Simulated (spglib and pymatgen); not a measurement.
```cif
data_O8Tl4W2
_chemical_formula_sum 'Tl4 W2 O8'
_space_group_name_H-M_alt 'P-3m1'
_space_group_IT_number 164
_space_group_name_Hall '-P 3 2"'
_cell_length_a 6.22536
_cell_length_b 6.22536
_cell_length_c 8.33862
_cell_angle_alpha 90.000
_cell_angle_beta 90.000
_cell_angle_gamma 120.000
loop_
_atom_site_label
_atom_site_type_symbol
_atom_site_symmetry_multiplicity
_atom_site_Wyckoff_symbol
_atom_site_fract_x
_atom_site_fract_y
_atom_site_fract_z
_atom_site_occupancy
Tl1 Tl 2 d 0.66667 0.33333 0.17933 1
Tl2 Tl 1 b 0.00000 0.00000 0.50000 1
Tl3 Tl 1 a 0.00000 0.00000 0.00000 1
W1 W 2 d 0.33333 0.66667 0.31702 1
O1 O 6 i 0.17771 0.35541 0.24253 1
O2 O 2 d 0.66667 0.33333 0.46759 1
```

Which lines does a powder of this crystal give with neutron radiation (λ = 1.5401 Å)?

Simulated powder pattern, neutron, λ = 1.5401 Å (kinematic, ideal powder, no thermal factors, coherent scattering alone; the 30 strongest lines at most, above 1 %, up to 2θ = 90°):

```json
[
 {"2θ (°)": "21.29", "I/Imax (%)": "15", "hkl": "(0002)"},
 {"2θ (°)": "27.00", "I/Imax (%)": "50", "hkl": "(1 0 -1 2)+(0 1 -1 2)"},
 {"2θ (°)": "28.65", "I/Imax (%)": "92", "hkl": "(1 1 -2 0)"},
 {"2θ (°)": "34.94", "I/Imax (%)": "88", "hkl": "(0 2 -2 1)+(2 0 -2 1)"},
 {"2θ (°)": "35.97", "I/Imax (%)": "28", "hkl": "(1 1 -2 2)"},
 {"2θ (°)": "36.32", "I/Imax (%)": "19", "hkl": "(1 0 -1 3)+(0 1 -1 3)"},
 {"2θ (°)": "39.77", "I/Imax (%)": "85", "hkl": "(0 2 -2 2)+(2 0 -2 2)"},
 {"2θ (°)": "43.36", "I/Imax (%)": "21", "hkl": "(0004)"},
 {"2θ (°)": "46.66", "I/Imax (%)": "43", "hkl": "(0 1 -1 4)+(1 0 -1 4)"},
 {"2θ (°)": "46.90", "I/Imax (%)": "27", "hkl": "(2 0 -2 3)+(0 2 -2 3)"},
 {"2θ (°)": "49.75", "I/Imax (%)": "19", "hkl": "(2 1 -3 2)+(1 2 -3 2)"},
 {"2θ (°)": "50.74", "I/Imax (%)": "32", "hkl": "(3 0 -3 0)"},
 {"2θ (°)": "55.63", "I/Imax (%)": "14", "hkl": "(3 0 -3 2)+(0 3 -3 2)"},
 {"2θ (°)": "55.67", "I/Imax (%)": "36", "hkl": "(0 2 -2 4)+(2 0 -2 4)"},
 {"2θ (°)": "59.31", "I/Imax (%)": "100", "hkl": "(2 2 -4 0)"},
 {"2θ (°)": "63.80", "I/Imax (%)": "71", "hkl": "(1 2 -3 4)+(2 1 -3 4)"},
 {"2θ (°)": "65.77", "I/Imax (%)": "23", "hkl": "(2 0 -2 5)+(0 2 -2 5)"},
 {"2θ (°)": "66.34", "I/Imax (%)": "22", "hkl": "(1 3 -4 2)+(3 1 -4 2)"},
 {"2θ (°)": "70.72", "I/Imax (%)": "26", "hkl": "(4 0 -4 1)+(0 4 -4 1)"},
 {"2θ (°)": "73.80", "I/Imax (%)": "30", "hkl": "(4 0 -4 2)+(0 4 -4 2)"},
 {"2θ (°)": "74.72", "I/Imax (%)": "57", "hkl": "(1 1 -2 6)"},
 {"2θ (°)": "76.26", "I/Imax (%)": "50", "hkl": "(2 2 -4 4)"},
 {"2θ (°)": "78.66", "I/Imax (%)": "40", "hkl": "(3 1 -4 4)+(1 3 -4 4)"},
 {"2θ (°)": "80.99", "I/Imax (%)": "27", "hkl": "(3 2 -5 2)+(2 3 -5 2)"},
 {"2θ (°)": "81.77", "I/Imax (%)": "35", "hkl": "(4 1 -5 0)"},
 {"2θ (°)": "82.91", "I/Imax (%)": "13", "hkl": "(0 1 -1 7)+(1 0 -1 7)"},
 {"2θ (°)": "85.70", "I/Imax (%)": "14", "hkl": "(1 4 -5 2)+(4 1 -5 2)"},
 {"2θ (°)": "85.74", "I/Imax (%)": "20", "hkl": "(0 4 -4 4)+(4 0 -4 4)"},
 {"2θ (°)": "85.91", "I/Imax (%)": "17", "hkl": "(3 2 -5 3)+(2 3 -5 3)"},
 {"2θ (°)": "88.92", "I/Imax (%)": "49", "hkl": "(3 0 -3 6)+(0 3 -3 6)"}
]
```

Structure: Materials Project mp-19341, relaxed with DFT. Worked out with spglib and pymatgen to 0.01 Å.
